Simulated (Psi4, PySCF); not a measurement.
Torsional profile of SMILES C(C=O)C#N. Scanned: dihedral C2–C3–C4–O5; all other coordinates were relaxed at GFN2-xTB. Points at φ and −φ are mirror images. Heavy atoms are numbered in the order of the SMILES N#CCC=O, hydrogens after them in the order of the atoms that carry them; the mirror image has the same energies with the sign of each dihedral reversed.

RHF/6-31G* = restricted Hartree-Fock/6-31G*, spherical d // GFN2-xTB (PySCF); RKS-B3LYP/6-31G* = PySCF 2.14.0 with restricted B3LYP/6-31G*, spherical d // GFN2-xTB; RKS-B3LYP/LANL2DZ = restricted B3LYP/LANL2DZ // GFN2-xTB (PySCF); MP2/cc-pVTZ = DF-MP2 (frozen core)/cc-pVTZ // GFN2-xTB in Psi4.

Energies relative to the lowest point of each profile, in kJ/mol; the last columns give the difference from MP2:

```
φ / °  RHF/6-31G*  RKS-B3LYP/6-31G*  RKS-B3LYP/LANL2DZ  MP2/cc-pVTZ  RHF/6-31G* − MP2/cc-pVTZ  RKS-B3LYP/6-31G* − MP2/cc-pVTZ  RKS-B3LYP/LANL2DZ − MP2/cc-pVTZ
-----  ----------  ----------------  -----------------  -----------  ------------------------  ------------------------------  -------------------------------
-160          0.0               0.0                0.0          0.2                      -0.2                            -0.2                             -0.2
-140          0.2               0.2                0.6          0.0                       0.2                             0.2                              0.6
-120          2.2               2.0                3.2          1.4                       0.8                             0.6                              1.8
-100          6.1               5.5                7.5          4.7                       1.5                             0.9                              2.9
-80          10.3               9.4               11.8          8.6                       1.8                             0.9                              3.2
-60          11.4              10.6               12.8         10.0                       1.4                             0.6                              2.7
-40           8.4               7.7                9.8          7.4                       0.9                             0.3                              2.4
-20           4.2               3.4                5.7          3.3                       0.8                             0.1                              2.4
0             2.3               1.6                3.9          1.5                       0.8                             0.1                              2.4
20            4.2               3.4                5.7          3.3                       0.8                             0.1                              2.4
40            8.4               7.7                9.8          7.4                       0.9                             0.3                              2.4
60           11.4              10.6               12.8         10.0                       1.4                             0.6                              2.7
80           10.3               9.4               11.8          8.6                       1.8                             0.9                              3.2
100           6.1               5.5                7.5          4.7                       1.5                             0.9                              2.9
120           2.2               2.0                3.2          1.4                       0.8                             0.6                              1.8
140           0.2               0.2                0.6          0.0                       0.2                             0.2                              0.6
160           0.0               0.0                0.0          0.2                      -0.2                            -0.2                             -0.2
180           0.2               0.2                0.0          0.7                      -0.5                            -0.5                             -0.7
```

RHF/6-31G* is furthest from MP2/cc-pVTZ at -80 (1.8 kJ/mol, above); its mean absolute difference over the points is 0.9 kJ/mol.

RKS-B3LYP/6-31G* is furthest from MP2/cc-pVTZ at -80 (0.9 kJ/mol, above); its mean absolute difference over the points is 0.4 kJ/mol.

RKS-B3LYP/LANL2DZ is furthest from MP2/cc-pVTZ at -80 (3.2 kJ/mol, above); its mean absolute difference over the points is 2.0 kJ/mol.
